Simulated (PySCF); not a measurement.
Gas-phase reaction: 5 CH2F2 + C3H4 (cyclic) = CH2FCF3 + 6 CH2F

Method: PySCF energies plus ideal-gas RRHO corrections (1 bar). † marks an energy on the PBE0/def2-TZVP geometry and frequencies; other levels use their own. MP2 and CCSD(T) freeze the core. 6-31G* has spherical d functions here. Open shells (unrestricted): CH2F (multiplicity 2); the rest are closed-shell singlets. B3LYP is the form with VWN-RPA correlation. CH2F: computed as isolated molecules; such fragments, hydroxides, amides, oligomers or adducts are transient or little studied in the gas. MP2 isn't extrapolated to the basis-set limit; its ΔH°(298 K) is 893.8 kJ in def2-SVP and 921.4 kJ in def2-TZVPP. CCSD(T) isn't extrapolated to the basis-set limit; its ΔH°(298 K) is 850.3 kJ in def2-SVP and 865.4 kJ in def2-TZVPP. The harmonic model lacks anharmonicity and excited electronic states, which grow with temperature; levels with a mode under 35 cm⁻¹ are left out. Internal rotation in CH2FCF3 is treated as a harmonic vibration of one conformer, which makes the entropy rough.

ΔH° and ΔS° at 298 K: B3LYP/6-31G* 811 kJ, 253 J/K; BLYP/def2-TZVP† 801 kJ, 257 J/K; CCSD(T)/def2-TZVPP† 865 kJ, 257 J/K; MP2/def2-SVP† 894 kJ, 257 J/K; MP2/def2-TZVPP† 921 kJ, 257 J/K; PBE/def2-TZVP† 838 kJ, 257 J/K.

With the heat capacities included, give log10 K (1 bar) at 500, 1000, 1200, 1600, 2000 K from B3LYP/6-31G*, BLYP/def2-TZVP†, CCSD(T)/def2-TZVPP†, MP2/def2-SVP†, MP2/def2-TZVPP†, PBE/def2-TZVP†.


```csv
T (K),B3LYP/6-31G*,BLYP/def2-TZVP†,CCSD(T)/def2-TZVPP†,MP2/def2-SVP†,MP2/def2-TZVPP†,PBE/def2-TZVP†
500,-71.2,-69.9,-76.6,-79.6,-82.5,-73.7
1000,-28.0,-27.3,-30.6,-32.1,-33.5,-29.2
1200,-20.8,-20.1,-22.9,-24.1,-25.3,-21.7
1600,-11.8,-11.2,-13.3,-14.2,-15.1,-12.4
2000,-6.4,-5.8,-7.5,-8.2,-9.0,-6.8
```
